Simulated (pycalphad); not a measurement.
Source of the numbers: pycalphad with the COST 507 light-alloy database (1999); pressure 1 atm. These are 1990s assessments: newer ones move some temperatures and phases. Kinetics are ignored, which matters at the lower temperatures.

How does the equilibrium phase assembly of Al-0.65Li-1.11Cu (at.%) change on cooling from 1100 K to 400 K?


```tsv
T (K)	phases above	phases below
927.1	liquid	fcc + liquid
867.7	fcc + liquid	fcc
728.9	fcc	ALCU_THETA + fcc
644.0	ALCU_THETA + fcc	ALCULI_TB + ALCU_THETA + fcc
612.0	ALCULI_TB + ALCU_THETA + fcc	ALCULI_TB + fcc
468.2	ALCULI_TB + fcc	ALCULI_T1 + ALCULI_TB + fcc
```
Changes were sought between steps of 25 K, so a narrower field can be missed.

Database names, with the compositions (at.%) that they take in these runs: ALCU_THETA: Al 67 Cu 32; ALCULI_TB: Al 60 Cu 32 Li 8; ALCULI_T1: Al 50 Li 25 Cu 25.
